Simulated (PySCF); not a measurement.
Gas-phase reaction: Ge(OH)4 + HO2 ⇌ GeO + 5 OH

Computed with PySCF (xtb for GFN2) and rigid-rotor harmonic-oscillator thermochemistry at 1 bar. † marks an energy on the PBE0/def2-TZVP geometry and frequencies; other levels use their own. MP2 freezes the core. 6-31G* has spherical d functions here. Open shells (unrestricted): HO2 (multiplicity 2), OH (multiplicity 2, electronic degeneracy 4); the rest are closed-shell singlets. GFN2 has no spin-polarisation term. Spin-orbit splitting is ignored; it lowers the true energy and changes the entropy of OH. B3LYP is the form with VWN-RPA correlation. Ge: all electrons, no relativistic terms. Ge(OH)4: computed as isolated molecules; such fragments, hydroxides, amides, oligomers or adducts are transient or little studied in the gas. MP2 isn't extrapolated to the basis-set limit; its ΔH°(298 K) is 1147.1 kJ in def2-SVP and 1212.8 kJ in def2-TZVPP. The harmonic model lacks anharmonicity and excited electronic states, which grow with temperature; levels with a mode under 35 cm⁻¹ are left out. Internal rotation in Ge(OH)4 is treated as a harmonic vibration of one conformer, which makes the entropy rough.

| level | ΔE electronic, kJ | ΔH°(298 K), kJ | ΔS°(298 K), J/K | ΔG°(2500 K), kJ |
|---|---|---|---|---|
| B3LYP/6-31G* | 1131 | 1084 | 564 | -282 |
| BLYP/def2-TZVP† | 1126 | 1079 | 563 | -284 |
| GFN2-xTB | 1582 | 1544 | 554 | 217 |
| HF/6-31G* | 716 | 665 | 569 | -720 |
| MP2/def2-TZVPP† | 1259 | 1213 | 563 | -151 |
| PBE/def2-TZVP† | 1234 | 1188 | 563 | -176 |
| PBE0/def2-SVP† | 1221 | 1175 | 563 | -189 |
| PBE0/def2-TZVP | 1195 | 1148 | 563 | -215 |
| LDA/def2-TZVP† | 1553 | 1506 | 563 | 143 |
ΔH° is lowest at HF/6-31G* and highest at GFN2-xTB. No reference value is set beside these.
